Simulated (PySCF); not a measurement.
Gas-phase reaction: Ge2H6 ⇌ 2 GeH2 + H2

Computed with PySCF and rigid-rotor harmonic-oscillator thermochemistry at 1 bar. † marks an energy on the PBE0/def2-TZVP geometry and frequencies; other levels use their own. CCSD(T) freezes the core. 6-31G* has spherical d functions here. All species are closed-shell singlets. B3LYP is the form with VWN-RPA correlation. Ge: all electrons, no relativistic terms. GeH2: computed as isolated molecules; such fragments, hydroxides, amides, oligomers or adducts are transient or little studied in the gas. CCSD(T) isn't extrapolated to the basis-set limit; its ΔH°(298 K) is 357.4 kJ in def2-SVP and 373.9 kJ in def2-TZVPP. The harmonic model lacks anharmonicity and excited electronic states, which grow with temperature; levels with a mode under 35 cm⁻¹ are left out. Internal rotation in Ge2H6 is treated as a harmonic vibration of one conformer, which makes the entropy rough.

ΔH° and ΔS° at 298 K: B3LYP/def2-TZVP† 322 kJ, 271 J/K; CCSD(T)/def2-SVP† 357 kJ, 271 J/K; HF/6-31G* 328 kJ, 274 J/K; HF/def2-TZVP† 326 kJ, 271 J/K.

### Question
With the heat capacities included, give log10 K (1 bar) at 600, 800, 1000, 1200, 2500 K from B3LYP/def2-TZVP†, CCSD(T)/def2-SVP†, HF/6-31G*, HF/def2-TZVP†.

### Answer
```
T (K)  B3LYP/def2-TZVP†  CCSD(T)/def2-SVP†  HF/6-31G*  HF/def2-TZVP†
-----  ----------------  -----------------  ---------  -------------
600               -13.8              -16.9      -14.2          -14.2
800                -6.8               -9.1       -7.1           -7.1
1000               -2.7               -4.5       -2.8           -2.9
1200                0.1               -1.5        0.0           -0.1
2500                6.8                6.1        6.9            6.7
```
